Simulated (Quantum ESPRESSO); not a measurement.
## Magnetic state of FeNiPt2 from several starts

A self-consistent run ends on one state, which hangs on the start. Several orders of FeNiPt2 are started in Quantum ESPRESSO and their energies compared.

Calculated with Quantum ESPRESSO 7.5; PBE; plane waves with GBRV 1.5 PBE potentials, no spin-orbit coupling.

Most raw output is cut from this account.

**1. Starting point**

Symmetry: P4/mmm, No. 123, tetragonal system. Conventional cell: a = 3.858 Å, b = 3.858 Å, c = 3.640 Å, α = 90.00°, β = 90.00°, γ = 90.00°. Nearest to Fe lie 8 Pt at 2.65 Å and 4 Ni at 2.73 Å. Nearest to Ni lie 8 Pt at 2.65 Å and 4 Fe at 2.73 Å. Nearest to Pt lie 4 Ni at 2.65 Å and 4 Fe at 2.65 Å and 4 Pt at 2.73 Å. Farther neighbours are not listed.

The cell comes from Materials Project 2023-11-01, a database of computed structures, and need not be the stable phase.

**2. Run 1 (ferro ++)**

The signs are those of the starting moments on the seeded atoms, the atoms that are given a moment.

File pw.in:

```
&CONTROL
  calculation = 'scf'
  prefix = 'pwscf'
  outdir = './tmp'
  pseudo_dir = './pseudo'
  disk_io = 'nowf'
/
&SYSTEM
  ibrav = 0
  celldm(1) = 8
  nat = 4
  ntyp = 3
  ecutwfc = 40
  ecutrho = 280
  nbnd = 45
  occupations = 'smearing'
  smearing = 'fd'
  degauss = 0.00367493
  nspin = 2
  starting_magnetization(1) = 0.175
  starting_magnetization(2) = 0.0556
  starting_magnetization(3) = 0
/
&ELECTRONS
  conv_thr = 8d-09
  electron_maxstep = 150
  mixing_beta = 0.3
/
ATOMIC_SPECIES
Fe     55.8450 fe_pbe_v1.5.uspp.F.UPF
Ni     58.6934 ni_pbe_v1.4.uspp.F.UPF
Pt    195.0840 pt_pbe_v1.4.uspp.F.UPF
CELL_PARAMETERS alat
   0.9112999673155    0.0000000000000    0.0000000000000
   0.0000000000000    0.9112999673155    0.0000000000000
   0.0000000000000    0.0000000000000    0.8597373112944
ATOMIC_POSITIONS crystal
Fe      0.0000000000    0.0000000000    0.0000000000
Ni      0.5000000000    0.5000000000    0.0000000000
Pt      0.5000000000    0.0000000000    0.5000000000
Pt      0.0000000000    0.5000000000    0.5000000000
K_POINTS automatic
8 8 8 0 0 0
```

Run with:

```
$ OMP_NUM_THREADS=1 mpirun -n 2 pw.x -nk 2 -in pw.in > pw.out
```

It took 3 min on 2 MPI ranks of Arm Neoverse V2, shared host; peak memory 0.38 GiB; 6.1 min of CPU time.

Spin moment in the atom's sphere by atom:

| atom | spin moment in the atom's sphere (μB) |
| --- | --- |
| Fe1 | 3.24 |
| Ni2 | 0.86 |
| Pt3 | 0.42 |
| Pt4 | 0.42 |

Read from the output:

| Property | Result |
| --- | --- |
| smearing term TS | 0.02688 eV |
| magnetization | 4.852 μB |
| absolute magnetization | 5.149 μB |
| final state | ferromagnetic |

Spin density in the ac plane at fractional y = 0.000, with atoms of Fe and Pt within 0.2 Å of it.

Values in e/Å³, 13 rows by 14 columns, each cell a mean:
```
 5.3  3.0  0.8  0.2  0.0  0.0  0.0  0.0  0.0  0.0  0.1  0.3  1.3  3.6
 2.0  1.1  0.3  0.1  0.0  0.0  0.0  0.0  0.0  0.0  0.0  0.1  0.5  1.3
 0.3  0.2  0.1  0.0  0.0  0.0  0.0  0.0  0.0  0.0  0.0  0.0  0.1  0.3
 0.1  0.1  0.0  0.0  0.0  0.0  0.1  0.1  0.1  0.0  0.0  0.0  0.0  0.1
 0.0  0.0  0.0  0.0  0.0  0.1  0.2  0.2  0.1  0.1  0.0  0.0  0.0  0.0
 0.0  0.0  0.0  0.0  0.1  0.2  0.1  0.0  0.1  0.1  0.0  0.0  0.0  0.0
 0.0  0.0  0.0  0.0  0.1  0.2  0.0 -0.1  0.1  0.1  0.1  0.0  0.0  0.0
 0.0  0.0  0.0  0.0  0.0  0.1  0.1  0.1  0.1  0.1  0.0  0.0  0.0  0.0
 0.0  0.0  0.0  0.0  0.0  0.1  0.1  0.1  0.1  0.0  0.0  0.0  0.0  0.0
 0.2  0.2  0.1  0.0  0.0  0.0  0.0  0.0  0.0  0.0  0.0  0.0  0.1  0.2
 1.0  0.6  0.2  0.1  0.0  0.0  0.0  0.0  0.0  0.0  0.0  0.1  0.3  0.7
 4.3  2.3  0.6  0.1  0.0  0.0  0.0  0.0  0.0  0.0  0.1  0.2  1.0  2.9
 6.8  4.3  1.1  0.2  0.0  0.0  0.0  0.0  0.0  0.0  0.1  0.4  1.8  5.1
```
Columns run along a (3.9 Å), rows up along c (3.6 Å). Atoms in or near the plane, at fractional coordinates: Fe at (0.00, 0.00), Pt at (0.50, 0.50).

Valence density in the ac plane at fractional y = 0.000, with atoms of Fe and Pt within 0.2 Å of it. It is the smooth field of the valence electrons, not physical close to the nuclei.

Ten even steps from '_' (-5 e/Å³) to '@' (21 e/Å³), each cell a mean:
```
@@##--::..............::==%%
==--::................::::==
::::::....::::::::::....::::
........::::::::::::::......
......::::--======::::......
......::::==--..==--::::....
......::::==::__----::::....
......::::--======--::::....
........::::------::::......
::::....::::::::::::......::
--::::................::::::
%%**::::..............::--##
@@%%--::..............::==@@
```
Columns run along a (3.9 Å), rows up along c (3.6 Å). Atoms in or near the plane, at fractional coordinates: Fe at (0.00, 0.00), Pt at (0.50, 0.50).

**3. Run 2 (antiferro q=(0,1/2,1/2) +−+−)**

This order needs a doubled cell of 8 atoms. The wavevector q is in fractions of the reciprocal vectors of the crystal's primitive cell, as the cells of these inputs are built from it; moments change sign between cells as cos(2π q·R).

File pw.in:

```
&CONTROL
  calculation = 'scf'
  prefix = 'pwscf'
  outdir = './tmp'
  pseudo_dir = './pseudo'
  disk_io = 'nowf'
/
&SYSTEM
  ibrav = 0
  celldm(1) = 8
  nat = 8
  ntyp = 5
  ecutwfc = 40
  ecutrho = 280
  nbnd = 81
  occupations = 'smearing'
  smearing = 'fd'
  degauss = 0.00367493
  nspin = 2
  starting_magnetization(1) = 0.175
  starting_magnetization(2) = -0.175
  starting_magnetization(3) = 0.0556
  starting_magnetization(4) = -0.0556
  starting_magnetization(5) = 0
/
&ELECTRONS
  conv_thr = 1.6d-08
  electron_maxstep = 150
  mixing_beta = 0.3
/
ATOMIC_SPECIES
Fe1    55.8450 fe_pbe_v1.5.uspp.F.UPF
Fe2    55.8450 fe_pbe_v1.5.uspp.F.UPF
Ni1    58.6934 ni_pbe_v1.4.uspp.F.UPF
Ni2    58.6934 ni_pbe_v1.4.uspp.F.UPF
Pt    195.0840 pt_pbe_v1.4.uspp.F.UPF
CELL_PARAMETERS alat
   0.9112999673155    0.0000000000000    0.0000000000000
   0.0000000000000    1.8225999346310    0.0000000000000
   0.0000000000000    0.9112999673155    0.8597373112944
ATOMIC_POSITIONS crystal
Fe1     0.0000000000    0.0000000000    0.0000000000
Fe2     0.0000000000    0.5000000000    0.0000000000
Ni1     0.5000000000    0.2500000000    0.0000000000
Ni2     0.5000000000    0.7500000000    0.0000000000
Pt      0.5000000000    0.7500000000    0.5000000000
Pt      0.5000000000    0.2500000000    0.5000000000
Pt      0.0000000000    0.0000000000    0.5000000000
Pt      0.0000000000    0.5000000000    0.5000000000
K_POINTS automatic
8 4 8 0 0 0
```

Elapsed: 20 min, on 2 MPI ranks; peak memory 0.92 GiB.

Spin moment in the atom's sphere by atom:

| atom | spin moment in the atom's sphere (μB) |
| --- | --- |
| Fe1 | 3.21 |
| Fe2 | -3.21 |
| Ni3 | 0.00 |
| Ni4 | 0.00 |
| Pt5 | 0.00 |
| Pt6 | 0.00 |
| Pt7 | 0.00 |
| Pt8 | 0.00 |

Numbers from this step:

```
smearing term TS       : 0.07914 eV
magnetization          : 0 μB
absolute magnetization : 6.979 μB
final state            : antiferromagnetic
```

The typed signs were not kept.

Spin density in the bc plane at fractional x = 0.000, with atoms of Fe and Pt within 0.2 Å of it.

Ten even steps from '0' (-6.0 e/Å³) to '9' (6.0 e/Å³), each cell a mean:
```
9855545444301444545556
6755554544432444454555
5555554554444444454455
5555555554444444444455
5555555554444444444455
5545554555444544454445
5554554555444454454445
4444555554455554444455
5444554454445554455455
5544444444444555555555
5554444444444455555555
5554444444444455555555
5554554443444454455565
6555454443134445455568
9655544443003444555569
```
Columns run along b (7.7 Å), rows up along c (5.3 Å). Atoms in or near the plane, at fractional coordinates: Fe at (0.00, 0.00), Fe at (0.50, 0.00), Pt at (0.00, 0.50), Pt at (0.50, 0.50).

Valence density in the bc plane at fractional x = 0.000, with atoms of Fe and Pt within 0.2 Å of it. It is the smooth field of the valence electrons, not physical close to the nuclei.

Values in e/Å³, 8 rows by 16 columns, each cell a mean:
```
16 10  1  0  0  0  0  4 16 10  1  0  0  0  0  4
 1  2  1  0  0  1  1  0  1  2  1  0  0  1  1  0
 1  0  0  0  0  1  4  4  1  0  0  0  0  1  4  4
 2  3  0  0  0  1  4  4  2  3  0  0  0  1  4  4
 3  7  2  0  0  0  1  3  3  7  2  0  0  0  1  3
 1  3  2  1  0  0  0  0  1  3  2  1  0  0  0  0
 1  0  0  0  0  1  3  4  1  0  0  0  0  1  3  4
14  2  0  0  0  0  4 19 14  2  0  0  0  0  4 19
```
Columns run along b (7.7 Å), rows up along c (5.3 Å). Atoms in or near the plane, at fractional coordinates: Fe at (0.00, 0.00), Fe at (0.50, 0.00), Pt at (0.00, 0.50), Pt at (0.50, 0.50).

**4. Start 3: antiferro q=(0,1/2,0) +−+−**

This order needs a doubled cell of 8 atoms.

pw.in: that of step 3 with these lines changed.

```diff
@@ -39,3 +39,3 @@
    0.0000000000000    1.8225999346310    0.0000000000000
-   0.0000000000000    0.9112999673155    0.8597373112944
+   0.0000000000000    0.0000000000000    0.8597373112944
 ATOMIC_POSITIONS crystal
@@ -45,6 +45,6 @@
 Ni2     0.5000000000    0.7500000000    0.0000000000
-Pt      0.5000000000    0.7500000000    0.5000000000
-Pt      0.5000000000    0.2500000000    0.5000000000
-Pt      0.0000000000    0.0000000000    0.5000000000
-Pt      0.0000000000    0.5000000000    0.5000000000
+Pt      0.5000000000    0.0000000000    0.5000000000
+Pt      0.5000000000    0.5000000000    0.5000000000
+Pt      0.0000000000    0.2500000000    0.5000000000
+Pt      0.0000000000    0.7500000000    0.5000000000
 K_POINTS automatic
```

Run time: 19 min. Hardware: 2 MPI ranks; peak memory 0.98 GiB.

Residual by cycle:

cycle, log10 residual and a bar from the least value:
```
        1        3.0 ##############################
        5        3.1 ##############################
        8        1.5 ########################
       12        0.8 ######################
       15        0.2 ####################
       19       -0.6 ################
       22       -3.0 ########
       26       -3.9 #####
       29       -4.1 ####
       33       -4.2 ####
       36       -5.2 
       40       -5.2
```

The run was cut off at its time limit.

After 40 cycles the residual stands at 6.8e-6.

**5. Start 4: antiferro q=(0,0,1/2) +−−+**

The cell is doubled to 8 atoms to hold this order.

File pw.in:

```
&CONTROL
  calculation = 'scf'
  prefix = 'pwscf'
  outdir = './tmp'
  pseudo_dir = './pseudo'
  disk_io = 'nowf'
/
&SYSTEM
  ibrav = 0
  celldm(1) = 8
  nat = 8
  ntyp = 5
  ecutwfc = 40
  ecutrho = 280
  nbnd = 81
  occupations = 'smearing'
  smearing = 'fd'
  degauss = 0.00367493
  nspin = 2
  starting_magnetization(1) = 0.175
  starting_magnetization(2) = -0.175
  starting_magnetization(3) = -0.0556
  starting_magnetization(4) = 0.0556
  starting_magnetization(5) = 0
/
&ELECTRONS
  conv_thr = 1.6d-08
  electron_maxstep = 150
  mixing_beta = 0.3
/
ATOMIC_SPECIES
Fe1    55.8450 fe_pbe_v1.5.uspp.F.UPF
Fe2    55.8450 fe_pbe_v1.5.uspp.F.UPF
Ni1    58.6934 ni_pbe_v1.4.uspp.F.UPF
Ni2    58.6934 ni_pbe_v1.4.uspp.F.UPF
Pt    195.0840 pt_pbe_v1.4.uspp.F.UPF
CELL_PARAMETERS alat
   0.9112999673155    0.0000000000000    0.0000000000000
   0.0000000000000    0.9112999673155    0.0000000000000
   0.0000000000000    0.0000000000000    1.7194746225887
ATOMIC_POSITIONS crystal
Fe1     0.0000000000    0.0000000000    0.0000000000
Fe2     0.0000000000    0.0000000000    0.5000000000
Ni1     0.5000000000    0.5000000000    0.0000000000
Ni2     0.5000000000    0.5000000000    0.5000000000
Pt      0.5000000000    0.0000000000    0.2500000000
Pt      0.5000000000    0.0000000000    0.7500000000
Pt      0.0000000000    0.5000000000    0.2500000000
Pt      0.0000000000    0.5000000000    0.7500000000
K_POINTS automatic
8 8 4 0 0 0
```

Elapsed: 9.5 min, on 2 MPI ranks; peak memory 0.71 GiB; 19 min of CPU time.

Numbers from this step:

```
smearing term TS       : 0.06481 eV
magnetization          : -0.02 μB
absolute magnetization : 7.896 μB
final state            : antiferromagnetic
largest moment         : 3.243 μB
```

The typed signs were not kept.

**6. Run 5, typed as no spin polarisation**

File pw.in:

```
&CONTROL
  calculation = 'scf'
  prefix = 'pwscf'
  outdir = './tmp'
  pseudo_dir = './pseudo'
  disk_io = 'nowf'
/
&SYSTEM
  ibrav = 0
  celldm(1) = 8
  nat = 4
  ntyp = 3
  ecutwfc = 40
  ecutrho = 280
  nbnd = 43
  occupations = 'smearing'
  smearing = 'fd'
  degauss = 0.00367493
/
&ELECTRONS
  conv_thr = 8d-09
  electron_maxstep = 150
  mixing_beta = 0.3
/
ATOMIC_SPECIES
Fe     55.8450 fe_pbe_v1.5.uspp.F.UPF
Ni     58.6934 ni_pbe_v1.4.uspp.F.UPF
Pt    195.0840 pt_pbe_v1.4.uspp.F.UPF
CELL_PARAMETERS alat
   0.9112999673155    0.0000000000000    0.0000000000000
   0.0000000000000    0.9112999673155    0.0000000000000
   0.0000000000000    0.0000000000000    0.8597373112944
ATOMIC_POSITIONS crystal
Fe      0.0000000000    0.0000000000    0.0000000000
Ni      0.5000000000    0.5000000000    0.0000000000
Pt      0.5000000000    0.0000000000    0.5000000000
Pt      0.0000000000    0.5000000000    0.5000000000
K_POINTS automatic
8 8 8 0 0 0
```

Elapsed: 64 s, on 2 MPI ranks; peak memory 0.29 GiB; 2.1 min of CPU time.

This step gave:

| Property | Result |
| --- | --- |
| smearing term TS | 0.08959 eV |
| final state | non-magnetic (no spin polarisation) |

**7. The states side by side**

An order is kept where moments of 0.15 μB or more survive with the typed signs; meshes match where a doubled cell samples the same k points as the first cell.

Orders:

| start | final state | typed order kept | energy over the lowest (meV a seeded atom) | largest site moment (μB) | net moment (μB a cell of the first run) | mesh matched | CPU time (s) |
| --- | --- | --- | --- | --- | --- | --- | --- |
| ferro ++ | ferromagnetic | yes | 5.813 | 3.239 | 4.852 | yes | 365.6 |
| antiferro q=(0,1/2,1/2) +-+- | antiferromagnetic | no | 46.35 | 3.207 | 5.81e-4 | yes | 2401 |
| antiferro q=(0,0,1/2) +--+ | antiferromagnetic | no | 0 | 3.243 | 0.009957 | yes | 1144 |
| no spin polarisation | non-magnetic | - | 587.1 | 0 | 0 | yes | 128.5 |

**8. Outcome**

```json
{"lowest state found": "antiferromagnetic (from antiferro q=(0,0,1/2) +--+)", "largest site moment": "3.24 μB", "next state with moments": "ferromagnetic, 5.81 meV a seeded atom higher", "state without moments": "587 meV a seeded atom higher"}
```

In words: Forming the moments gains more than four times the spread of the orders, as local moments do. 2 starts left the typed signs, so such an energy belongs to the state reached, not the one typed. Only these 4 starts were compared; other wavevectors, canted and longer-period orders were not. 1 further start did not converge.

[Logs and program files are shortened in this print: banners, set-up blocks, solver, clock and traceback lines can be left out without a mark of their own.]

[Logs are printed without paths, hosts, clocks, repeated set-up lines and the standing remarks that a program may print on its own settings, such as how far it seeks lower states.]

[Hosts, paths, dates, database ids (printed as entryN), source tags and the programs' standing remarks are cut or masked in the printed files.]

[Where a cell is said to come from a database of computed structures, the database is the Materials Project.]
